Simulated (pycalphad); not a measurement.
# Effect of Cu content in Al-Cu-Mg

Source of the numbers: pycalphad with the COST 507 light-alloy database (1999); pressure 1 atm. The data set is of 1999 and partly superseded. Amounts are mole fractions of atoms. Diffusion is slow at the low end, where real alloys seldom reach equilibrium.

| alloy | liquidus (K) | first solid | solidus (K) | phases at 380 K |
|---|---|---|---|---|
| Al-14.5Cu-0.75Mg (at.%) | 840 | fcc | 802 | fcc 0.56, ALCU_THETA 0.41, SPHASE 0.03 |
| Al-21.75Cu-0.75Mg (at.%) | 840 | ALCU_THETA | 790 | ALCU_THETA 0.63, fcc 0.34, SPHASE 0.03 |
| Al-29Cu-0.75Mg (at.%) | 863 | ALCU_THETA | 776 | ALCU_THETA 0.85, fcc 0.12, SPHASE 0.03 |

Database names, with the compositions (at.%) that they take in these runs: ALCU_THETA: Al 67 Cu 32; SPHASE: Al 50 Cu 25 Mg 25.
